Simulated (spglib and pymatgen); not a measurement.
Space group P-6m2 (No. 187); a = b = 4.075 Å, c = 4.050 Å, α = β = 90.00°, γ = 120.00°

```json
[
 {"atom": "Dy", "site": "1a", "symmetry": "-6m2", "x": "0.0000", "y": "0.0000", "z": "0.0000"},
 {"atom": "Zn", "site": "1d", "symmetry": "-6m2", "x": "0.3333", "y": "0.6667", "z": "0.5000"},
 {"atom": "Si", "site": "1f", "symmetry": "-6m2", "x": "0.6667", "y": "0.3333", "z": "0.5000"}
]
```

Decompose the zone-centre vibrations into irreducible representations and say which are IR or Raman active.

Point group -6m2, 3 atoms in the primitive cell, 9 modes. Γ = 3E' + 3A2''. Acoustic: E' + A2''. IR active: 2E' + 2A2''. Raman active: 2E'. Silent: none. (Labels as in phonopy's character tables, standard setting.)

State what symmetry allows for the dielectric, piezoelectric and elastic tensors.


```
Quantity                                                                                Value
------------------------  -------------------------------------------------------------------
Point group                                                                              -6m2
Centre of inversion                                                                        no
Chiral (Sohncke) group                                                                     no
Spontaneous polarisation                                                            forbidden
Dielectric tensor                                       2 independent; non-zero ε11, ε22, ε33
Piezoelectric tensor                                    1 independent; non-zero d16, d21, d22
Elastic tensor            5 independent; non-zero C11, C12, C13, C22, C23, C33, C44, C55, C66
```

(Cartesian frame: a along x, b in the xy plane; Voigt indices.)

The structure is the DFT-relaxed one (GGA, GGA+U or r2SCAN) of Materials Project entry mp-1225041. Analysis: spglib and pymatgen, 0.01 Å.
